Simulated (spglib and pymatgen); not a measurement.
**YbCuBi in P6₃/mmc**

Space group P6₃/mmc (No. 194); a = b = 4.5959 Å, c = 8.0104 Å, α = β = 90.00°, γ = 120.00°

```json
[
 {"atom": "Yb", "site": "2a", "symmetry": "-3m.", "x": "0.0000", "y": "0.0000", "z": "0.0000"},
 {"atom": "Cu", "site": "2d", "symmetry": "-6m2", "x": "0.6667", "y": "0.3333", "z": "0.2500"},
 {"atom": "Bi", "site": "2c", "symmetry": "-6m2", "x": "0.3333", "y": "0.6667", "z": "0.2500"}
]
```

What layers does a cut along (110) meet, and what is the surface unit cell?

Surface mesh 7.960 Å × 8.010 Å, angle 90.0°, area 63.77 Å². The stacking repeats (up to a lateral shift) every 2.298 Å. Layers (atoms within 0.1 Å grouped), per mesh:

| layer | height (Å) | atoms | gap to next (Å) |
|---|---|---|---|
| 1 | 0.00 | Cu2 Bi2 Yb2 | 2.30 |

The structure is the DFT-relaxed one (GGA, GGA+U or r2SCAN) of Materials Project entry mp-22960. By spglib and pymatgen, symprec 0.01 Å.
